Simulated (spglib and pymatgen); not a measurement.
Simulated powder pattern, Cu Kα1, λ = 1.54056 Å (kinematic, ideal powder, no thermal factors, no anomalous dispersion; the 14 strongest lines at most, above 1 %, up to 2θ = 90°):

```tsv
2θ (°)	I/Imax (%)
32.11	14
32.18	71
32.83	37
33.92	100
34.68	22
38.46	58
38.89	33
41.25	42
53.70	18
54.96	11
57.99	20
62.73	33
70.52	11
72.47	11
```

To which candidate does the pattern belong?
A. LaNiSnH2, P6₃/mmc (No. 194), a = b = 4.4463 Å, c = 8.6790 Å, α = β = 90.00°, γ = 120.00°
B. NdNiSnH, Pnma (No. 62), a = 7.2442 Å, b = 4.3850 Å, c = 8.4694 Å, α = β = γ = 90.00°
C. CeNiSnH, Pnma (No. 62), a = 7.2272 Å, b = 4.3731 Å, c = 8.3037 Å, α = β = γ = 90.00°
D. LaNiSnH, Pnma (No. 62), a = 7.3065 Å, b = 4.4540 Å, c = 8.6792 Å, α = β = γ = 90.00°

C, CeNiSnH, Pnma (No. 62), a = 7.2272 Å, b = 4.3731 Å, c = 8.3037 Å, α = β = γ = 90.00°

Other candidates: LaNiSnH, DFT-relaxed, Materials Project mp-510577; LaNiSnH2, DFT-relaxed, Materials Project mp-24805; NdNiSnH, DFT-relaxed, Materials Project mp-510580.

Coordinates from mp-643790 of the Materials Project (computed, not measured). (spglib and pymatgen; tolerance 0.01 Å.)
